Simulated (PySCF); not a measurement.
Computed IR spectrum (relative IR intensity) of a molecule C5H7N. Coordinates come from a B3LYP-D3(BJ)/def2-SVP optimisation. The values are those of a single conformer. Level of theory: B3LYP-D3(BJ)/def2-SVP (PySCF 2.14.0). No scaling factor is applied to the harmonic values.

```
ν (cm⁻¹)  relative intensity
--------  ------------------
53                       3.0
145                       14
216                      9.1
579                      2.7
669                      4.7
765                      100
807                       19
871                       13
968                       15
1002                     3.0
1033                      16
1085                     8.7
1239                     2.0
1329                     8.5
1458                      14
1471                      20
1481                      20
1698                      53
2353                      61
3022                      41
3032                      80
3115                      68
3124                      58
3152                      24
3182                     7.5
```

Q: Which structure fits?
(A) C=C=C1CNC1
(B) CC/C=C\C#N
(C) CC#C/C=N/C
(D) C1=CCCN=C1

A: B, CC/C=C\C#N
